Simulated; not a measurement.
**Converging the k-point mesh: BeSe (F-43m, 2 atoms in the cell)**

```yaml
crystal:
  lattice:
    - [0.00000, 2.55715, 2.55715]
    - [2.55715, 0.00000, 2.55715]
    - [2.55715, 2.55715, 0.00000]
  atoms:
    - { symbol: Be, position: [0.00000, 0.00000, 0.00000] }
    - { symbol: Se, position: [0.25000, 0.25000, 0.25000] }
```

Method: PBE (plane waves, PAW).

Base settings: basis.ecutwfc = 420 eV; kpoints.mp_grid.grid = 8 8 8; hamiltonian.xc = pbe; hamiltonian.pseudopotentials = {kind: paw} (the program's default PAW files); scf.occupations.method = fermi_dirac; scf.occupations.width = 0.02 eV.

The second cell is the first with its lattice scaled by 0.98.

Only quantities that move along the ladder and can be compared are tabulated.

The count of work is k-points × plane waves × bands × iterations; it is no time. 

The starting cell has typed, rounded lattice constants, without a prior relaxation at this level. Its lattice was rescaled by up to half a per cent. The program's pressure includes its estimate of the finite-basis (Pulay) stress.

| kpoints.mp_grid.grid | free energy less the last step's (meV/atom) | energy of the compressed cell less the first (meV/atom) | pressure (GPa) | gap on the mesh (eV) | count of work / last |
|---|---|---|---|---|---|
| 2 2 2 | 843.94 | 101.11 | 12.94 | 2.451 | 0.0073 |
| 3 3 3 | 147.77 | 49.00 | 5.02 | 3.175 | 0.0097 |
| 4 4 4 | 32.97 | 39.05 | 3.51 | 2.582 | 0.019 |
| 5 5 5 | 8.27 | 36.52 | 3.14 | 2.840 | 0.028 |
| 6 6 6 | 2.24 | 35.82 | 3.03 | 2.594 | 0.045 |
| 7 7 7 | 0.64 | 35.61 | 3.00 | 2.725 | 0.056 |
| 8 8 8 | 0.19 | 35.54 | 2.99 | 2.595 | 0.070 |
| 9 9 9 | 0.06 | 35.53 | 2.99 | 2.675 | 0.085 |
| 10 10 10 | 0.02 | 35.52 | 2.99 | 2.595 | 0.11 |
| 11 11 11 | 0.01 | 35.51 | 2.99 | 2.649 | 0.14 |
| 12 12 12 | 0.00 | 35.52 | 2.99 | 2.595 | 0.17 |
| 13 13 13 | 0.00 | 35.51 | 2.99 | 2.634 | 0.20 |
| 14 14 14 | 0.00 | 35.51 | 2.99 | 2.595 | 0.25 |
| 16 16 16 | 0.00 | 35.51 | 2.99 | 2.595 | 0.35 |
| 18 18 18 | 0.00 | 35.51 | 2.99 | 2.595 | 0.47 |
| 20 20 20 | 0.00 | 35.51 | 2.99 | 2.595 | 0.62 |
| 22 22 22 | 0.00 | 35.51 | 2.99 | 2.595 | 0.79 |
| 24 24 24 | 0.00 | 35.51 | 2.99 | 2.595 | 1.0 |

Coarsest kpoints.mp_grid.grid that holds the energy of the compressed cell less the first within 2 meV/atom of the last step, with all finer ones: 5 5 5, at 0.028 of the last step's count of work; the step before is off by 3.5 meV/atom.

Coarsest kpoints.mp_grid.grid that holds the pressure within 1 GPa of the last step, with all finer ones: 4 4 4, at 0.019 of the last step's count of work; the step before is off by 2.0 GPa.

Coarsest kpoints.mp_grid.grid that holds the free energy within 2 meV/atom of the last step, with all finer ones: 7 7 7, at 0.056 of the last step's count of work; the step before is off by 2.2 meV/atom.

The energy difference between the two cells stays within 1 meV/atom of the last step's from 6 6 6 on, the total only from 7 7 7 on: much of the error is common to both cells and cancels.

The gap on the mesh jumps up and down from mesh to mesh; it is no smooth measure of convergence.

Keys are those of the program.
